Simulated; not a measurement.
Input file for the program: R-CCSD(T)/aug-cc-pVDZ on C2H6 (SMILES CC) with ghost functions, monomers drawn apart or pushed together.

Input for the program:
```yaml
crystal:
  periodic: [false, false, false]
  atoms:
    - {symbol: C, position_ang: [0.26812984, 0.69249176, 3.96512895]}
    - {symbol: C, position_ang: [-0.26932352, -0.69652137, 4.29611784]}
    - {symbol: H, position_ang: [-0.45471241, 1.27163203, 3.38691749]}
    - {symbol: H, position_ang: [1.18817454, 0.63249759, 3.38031293]}
    - {symbol: H, position_ang: [0.49109884, 1.25902340, 4.87141795]}
    - {symbol: H, position_ang: [-1.19456725, -0.63717743, 4.87265824]}
    - {symbol: H, position_ang: [0.45011393, -1.26978892, 4.88400484]}
    - {symbol: H, position_ang: [-0.48041262, -1.26673771, 3.38955318]}
basis:
  gaussian:
    orbitals: aug-cc-pVDZ
    ghost_atoms:
      - {symbol: As, position_ang: [-0.01282594, -0.08954122, -0.23972559]}
      - {symbol: H, position_ang: [-0.53583125, -0.00309265, -1.67048124]}
      - {symbol: H, position_ang: [0.24337424, 1.41199377, -0.18167388]}
      - {symbol: H, position_ang: [-1.41256302, 0.06973803, 0.34269169]}
magnetization: {spin_polarized: false}
correlation: {method: ccsd_t, electrons: outside_noble_gas}
scf: {lower_state_search: off}
```

Q: What total energy does the run end on?

A: -79.5974 hartree (reference determinant -79.2373, T1 diagnostic 0.007).

Q: How many basis functions does it have, and what does it roughly cost on one machine?

A: 163 functions; very roughly 40 core-seconds.
